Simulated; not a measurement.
Unnamed-code run on MgH₂ (Cmm2, 6 atoms in the cell): self-consistent single point.

Computed with PBE (plane waves, PAW; the unnamed code).

```
CELL_PARAMETERS angstrom
      4.53356     0.00000     0.00000
      0.00000     4.53356     0.00000
      0.00000     0.00000     3.02906
ATOMIC_POSITIONS crystal
  Mg 0.00000 0.00000 0.01651
  Mg 0.50000 0.50000 0.50000
  H  0.30400 0.30400 0.00000
  H  0.80400 0.19600 0.50000
  H  0.19600 0.80400 0.50000
  H  0.69600 0.69600 0.00000
```

Reference input (self-consistent single point, DFT, PBE, plane waves, default PAW files): basis.ecutwfc = 420 eV; kpoints.mp_grid.grid = 6 6 8; hamiltonian.xc = pbe; hamiltonian.pseudopotentials = {kind: paw} (the program's default PAW files); scf.occupations.method = fermi_dirac; scf.occupations.width = 0.01 eV. This run's input differs from it in these lines:

Input for the unnamed code:
```diff
@@ -13,3 +13,3 @@
 basis:
-  ecutwfc: 420.0
+  ecutwfc: 170.0
 kpoints:
```

Output, abridged:

```
SCF iter   1: F=—  HF=-3899.081222 eV  |F-HF|=—  |Δ(HF+E_count)|=         —  Δρ=5.24e-2  dr2=4.32e-1  ethr=1.77e-3  ⟨swp⟩=3.8  Hψ=4852  notcnv=0
all-band conjugate gradients solve this SCF's bands
preconditioner: auto → none
SCF iter   2: F=—  HF=-3898.445922 eV  |F-HF|=—  |Δ(HF+E_count)|=   6.35e-1  Δρ=1.70e-2  dr2=3.73e-2  ethr=1.77e-3  ⟨swp⟩=2.0  Hψ=2738  notcnv=0  defer=112
SCF iter   3: F=—  HF=-3898.400952 eV  |F-HF|=—  |Δ(HF+E_count)|=   4.50e-2  Δρ=2.13e-3  dr2=7.03e-4  ethr=1.56e-4  ⟨swp⟩=2.0  Hψ=2108  notcnv=0  defer=116
SCF iter   4: F=—  HF=-3898.402150 eV  |F-HF|=—  |Δ(HF+E_count)|=   1.20e-3  Δρ=2.54e-4  dr2=1.79e-5  ethr=2.93e-6  ⟨swp⟩=2.0  Hψ=1588  notcnv=0  defer=116
SCF iter   5: F=—  HF=-3898.400835 eV  |F-HF|=—  |Δ(HF+E_count)|=   1.31e-3  Δρ=3.27e-5  dr2=6.05e-7  ethr=7.44e-8  ⟨swp⟩=2.1  Hψ=1738  notcnv=0  defer=116
SCF iter   6: F=-3898.400836 eV  HF=-3898.400836 eV  |F-HF|=1.07e-8  |Δ(HF+E_count)|=   9.64e-8  Δρ=6.31e-6  dr2=2.96e-8  ethr=4.17e-10  ⟨swp⟩=7.9  Hψ=4898  notcnv=0
SCF 1 converged in 6 iterations: F = -3898.400836 eV  dr2 = 2.96e-8
Free energy (F): -3898.400836 eV
Internal energy: -3898.400836 eV  (E = F + TS)
E sigma→0 (E₀):  -3898.400836 eV
Fermi energy:    3.621610 eV
--- Forces (eV/Å), atoms counted from 1 ---
  atom   1  Mg     0.00000000     0.00000000    -0.28540506
  atom   2  Mg    -0.00000000     0.00000000     0.03346126
  atom   3  H      0.00646535     0.00646535     0.00799513
  atom   4  H     -0.00193727     0.00193727     0.11797405
  atom   5  H      0.00193727    -0.00193727     0.11797405
  atom   6  H     -0.00646535    -0.00646535     0.00799513
--- Stress (GPa, compression-positive) ---
       -2.129858      -0.044210      -0.000000
       -0.044210      -2.129858      -0.000000
       -0.000000       0.000000      -2.098550
  P = ⅓ Tr σ = -2.1194 GPa (-21.194 kbar)
  The stress holds the Pulay correction. Without it, at fixed plane waves, as pw.x and ABINIT print it: P = -166.7006 GPa
```

The run converged in 6 iterations. Against the reference run the free energy rises by 2.30 eV/atom, the pressure goes from -0.62 to -2.12 GPa, the largest force goes from 0.237 to 0.285 eV/Å and the gap on the mesh goes from 3.771 to 3.672 eV.

The starting cell has typed, rounded lattice constants, without a prior relaxation at this level. Its lattice was rescaled by up to half a per cent. One atom was moved a little off its site on purpose. The unnamed code's pressure includes its estimate of the finite-basis (Pulay) stress. Without the estimate this run gives -166.70 GPa. The cutoff lies below the one recommended for these files.
